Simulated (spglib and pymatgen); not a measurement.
## KYBeF6: a form to analyse

Space group P2₁/m (No. 11); a = 6.464 Å, b = 5.866 Å, c = 7.134 Å, α = γ = 90.00°, β = 112.90°

```json
[
 {"atom": "K", "site": "2e", "symmetry": "m", "x": "0.0710", "y": "0.2500", "z": "0.2035"},
 {"atom": "Y", "site": "2e", "symmetry": "m", "x": "0.3882", "y": "0.2500", "z": "0.8192"},
 {"atom": "Be", "site": "2e", "symmetry": "m", "x": "0.2323", "y": "0.7500", "z": "0.4641"},
 {"atom": "F", "site": "4f", "symmetry": "1", "x": "0.7680", "y": "0.0352", "z": "0.4054"},
 {"atom": "F", "site": "2e", "symmetry": "m", "x": "0.5589", "y": "0.2500", "z": "0.5914"},
 {"atom": "F", "site": "4f", "symmetry": "1", "x": "0.3203", "y": "0.5011", "z": "0.0344"},
 {"atom": "F", "site": "2e", "symmetry": "m", "x": "0.0136", "y": "0.7500", "z": "0.2638"}
]
```

### Question
List the strongest reflections for Ag Kα radiation (λ = 0.560885 Å).

### Answer
Simulated powder pattern, Ag Kα, λ = 0.560885 Å (kinematic, ideal powder, no thermal factors, no anomalous dispersion; the 30 strongest lines at most, above 1 %, up to 2θ = 30°):

```
2θ (°)  I/Imax (%)                hkl
------  ----------  -----------------
4.89            12              (001)
5.40            20              (100)
5.70            48           (-1 0 1)
7.35            56              (011)
7.70            26              (110)
7.91            14           (-1 1 1)
9.98            33           (-2 0 1)
10.19          100              (111)
10.68           69           (-1 1 2)
10.97           22              (020)
14.31           17           (-1 2 2)
14.48           19           (-2 0 3)
14.73           42              (022)
14.85           28           (-2 2 1)
15.36           13           (-3 0 2)
15.43           27              (220)
15.86           12           (-2 2 2)
16.00           14           (-3 1 1)
16.97           12              (122)
17.16           15              (310)
17.22           19              (202)
17.43           16              (221)
17.47           13  (-1 2 3)+(-1 3 1)
18.03           22           (-3 1 3)
18.39           24              (023)
18.62           12              (131)
18.90           12           (-1 3 2)
18.92           11           (-3 2 2)
19.05           14           (-1 1 4)
22.05           15              (040)
```

Structure: Materials Project mp-1211247, relaxed with DFT. (spglib and pymatgen; tolerance 0.01 Å.)
